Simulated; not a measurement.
## NiBi2 (C2/m): the Drude term of Re ε in the infrared

Re ε of NiBi2 (C2/m) along x at low photon energies is read from one computed spectrum; the carriers' damping was typed as γ = 0.03 eV. x, y and z are the Cartesian axes of the input cell.

Symmetry: C2/m, No. 12, monoclinic system. The conventional cell has a = 12.805 Å, b = 4.041 Å, c = 5.512 Å, α = 90.00°, β = 100.99°, γ = 90.00°. Bi on site i has 4 Ni at 2.72 to 2.92 Å as nearest neighbours. Around Bi on site i lie 3 Ni at 2.75 to 2.76 Å. Ni on site i has 2 Ni at 2.61 Å and 7 Bi at 2.72 to 2.92 Å as nearest neighbours.

Method: PBE, independent particles, k-mesh 6×6×4 with interpolation inside its cells, Gaussian parameter 0.15 eV.

Launch of the response step: `dft run input.yaml --threads 4 --pin off --max-ram 8192MiB --backend cpu --events-out ev --progress --plain --runs-dir out`. The run took 11.3 min, on 4 threads of Intel(R) Xeon(R) Platinum 8488C (Sapphire Rapids) (shared host).

```tsv
photon energy E (eV)	wavelength (µm)	Re ε
0.25	4.96	-140.2
0.30	4.13	-77.6
0.35	3.54	-43.0
0.40	3.10	?
0.50	2.48	-11.1
0.60	2.07	-12.9
0.70	1.77	-12.4
```

A Drude term over a constant background gives Re ε = ε_b − ωp²/(E² + γ²), linear in 1/(E² + γ²).

Working, on the rows shown:

| x = 1/(E² + γ²) (eV⁻²) | y = Re ε |
| --- | --- |
| 15.7729 | -140.2 |
| 11.0011 | -77.6 |
| 8.10373 | -43 |
| 3.98565 | -11.1 |
| 2.77085 | -12.9 |
| 2.03707 | -12.4 |

Means: x̄ = 7.2785, ȳ = -49.533. Σ(x − x̄)(y − ȳ) = -1356, Σ(x − x̄)² = 145.3. Slope = -1356 / 145.3 = -9.328; intercept = ȳ − slope · x̄ = 18.358. The line misses the rows shown by at most 14.

Task: What does the fit predict for the withheld row, and how well does it do?

Result: At x = 6.215 the line gives y = -39.613. The run gave -23.7, so the interpolation is off by 16, 12 % of the range in the table. The law describes these rows poorly: it misses even the rows shown by over a tenth of the range.

Refitted with all rows, the slope is -9.427 and the intercept 21.338. These give ωp = √(−slope) = 3.07 eV, against 3.99 eV from the program's Fermi-surface sum, and an intercept of 21.3. Taking the program's Drude term off the rows leaves 111 at the lowest energy and 20 at the highest, so the background isn't constant: interband transitions lie in or near the window, and neither fitted number can be trusted. The values come from a sum over the points of one k-mesh and carry its error, which is largest for Fermi-surface quantities. Spin-orbit coupling is left out.

[Logs are printed without paths, hosts, clocks, repeated set-up lines and the standing remarks that a program may print on its own settings, such as how far it seeks lower states.]
